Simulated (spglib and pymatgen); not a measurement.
## GdHoAl6 in P-6m2

```cif
data_Al6GdHo
_chemical_formula_sum 'Gd1 Ho1 Al6'
_space_group_name_H-M_alt 'P-6m2'
_space_group_IT_number 187
_space_group_name_Hall 'P -6 2'
_cell_length_a 6.26562
_cell_length_b 6.26562
_cell_length_c 4.59009
_cell_angle_alpha 90.000
_cell_angle_beta 90.000
_cell_angle_gamma 120.000
loop_
_atom_site_label
_atom_site_type_symbol
_atom_site_symmetry_multiplicity
_atom_site_Wyckoff_symbol
_atom_site_fract_x
_atom_site_fract_y
_atom_site_fract_z
_atom_site_occupancy
Gd1 Gd 1 b 0.00000 0.00000 0.50000 1
Ho1 Ho 1 e 0.66667 0.33333 0.00000 1
Al1 Al 3 k 0.04135 0.52067 0.50000 1
Al2 Al 3 j 0.18817 0.37633 0.00000 1
```

Describe the stacking of atomic layers parallel to (110) and the surface mesh of an ideal cut.

Surface mesh 4.590 Å × 10.852 Å, angle 90.0°, area 49.81 Å². The stacking repeats (up to a lateral shift) every 3.133 Å. Layers (atoms within 0.1 Å grouped), per mesh:

```tsv
layer	height (Å)	atoms	gap to next (Å)
1	0.00	Ho Al2 Gd	1.37
2	1.37	Al2	0.40
3	1.76	Al2	1.37
```

Coordinates from mp-1224644 of the Materials Project (computed, not measured). (spglib and pymatgen; tolerance 0.01 Å.)
